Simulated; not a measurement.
Subject: the energy of one form of BaZrSe3 over another. The value is E(A) − E(B), in meV per atom.

A: BaZrSe3 (P6₃/mmc), 10 atoms in the cell; this is a cell whose start was taken from, or built on, an entry of a structure database, and that this text hasn't matched to a measured one; metallic (partly filled levels) with PBE, k-point mesh 6×6×6 on the run's own vectors.
```
CELL_PARAMETERS angstrom
      0.00000     0.00000     6.42111
      7.21342     0.00000     0.00000
     -3.60671     6.24701     0.00000
ATOMIC_POSITIONS crystal
  Ba 0.25000 0.66667 0.33333
  Ba 0.75000 0.33333 0.66667
  Zr 0.00000 0.00000 0.00000
  Zr 0.50000 0.00000 0.00000
  Se 0.75000 0.82673 0.65347
  Se 0.25000 0.17327 0.34653
  Se 0.25000 0.17327 0.82673
  Se 0.75000 0.82673 0.17327
  Se 0.75000 0.34653 0.17327
  Se 0.25000 0.65347 0.82673
```

B: BaZrSe3 (Pnma), 20 atoms in the cell; this is a structure built by hand that this text hasn't matched to a measured one, k-point mesh 5×5×4 on the run's own vectors.
```
CELL_PARAMETERS angstrom
      0.00000     0.00000     7.26906
      7.55425     0.00000     0.00000
      0.00000    10.46645     0.00000
ATOMIC_POSITIONS crystal
  Ba 0.98086 0.43055 0.25000
  Ba 0.51914 0.93055 0.25000
  Ba 0.01914 0.56945 0.75000
  Ba 0.48086 0.06945 0.75000
  Zr 0.00000 0.00000 0.00000
  Zr 0.50000 0.50000 0.50000
  Zr 0.00000 0.00000 0.50000
  Zr 0.50000 0.50000 0.00000
  Se 0.07440 0.00543 0.25000
  Se 0.42560 0.50543 0.25000
  Se 0.92560 0.99457 0.75000
  Se 0.57440 0.49457 0.75000
  Se 0.20067 0.29750 0.53858
  Se 0.29933 0.79750 0.96142
  Se 0.79933 0.70250 0.03858
  Se 0.70067 0.20250 0.46142
  Se 0.79933 0.70250 0.46142
  Se 0.70067 0.20250 0.03858
  Se 0.20067 0.29750 0.96142
  Se 0.29933 0.79750 0.53858
```

Computed with an electronic-structure code (plane waves, PAW), the program's default PAW set, cutoff 420 eV, 500 eV for r2SCAN. The structures are at rest with PBE; other levels are single points on them. Neutral cells; Fermi-Dirac smearing of at most 0.05 eV in the solids, energies taken to zero width. The lattices are those relaxed with PBE, so at other levels the solids can be strained, which adds to the spread. Larger cells are relaxed from a start prepared with the learned potential CHGNet, on a coarser mesh till forces fall under 0.03 eV/Å, which some starts already meet. A dispersion term (D3(BJ), or D4 for r2SCAN) was computed beside these levels and is taken off wherever the name lacks it. The PAW files were made for PBE and serve at the other functionals too. Space groups of crystals are read within 0.01 Å. Static lattices, no vibrational contributions. Cells are local rest points, mostly with their start's symmetry. Spin-orbit coupling is left out.

Problem. Predict the value from PBE.

Solution. 36 meV/atom for A less B, so BaZrSe3 (Pnma) (B) lies lower.

Problem. How does the value move with the functional?

Solution. 
| Method | value (meV/atom) | less PBE |
|---|---|---|
| r2SCAN | 48 | 12 |

The levels shown span 12 meV/atom, from PBE (36) to r2SCAN (48).

The program is an electronic-structure code.
